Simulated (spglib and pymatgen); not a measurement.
YGa₃Cu: tetragonal, a = 4.0504 Å, b = 4.0504 Å, c = 10.6601 Å, α = 90.00°, β = 90.00°, γ = 90.00°.

Give the spacings of the planes (-1 0 1) and (2 -1 0) and the angle between them.

d(-1 0 1) = 3.786 Å, d(2 -1 0) = 1.811 Å, angle between normals 146.7°; both lie in the zone [121].

Give the spacings of the planes (-1 3 0) and (323) and the angle between them.

d(-1 3 0) = 1.281 Å, d(323) = 1.071 Å, angle between normals 75.5°; both lie in the zone [9 3 -11].

Compute d for (-1 0 2) and (123) and their interplanar angle.

d(-1 0 2) = 3.225 Å, d(123) = 1.614 Å, angle between normals 92.4°; both lie in the zone [-4 5 -2].

Coordinates from mp-1215945 of the Materials Project (computed, not measured). (spglib and pymatgen; tolerance 0.01 Å.)
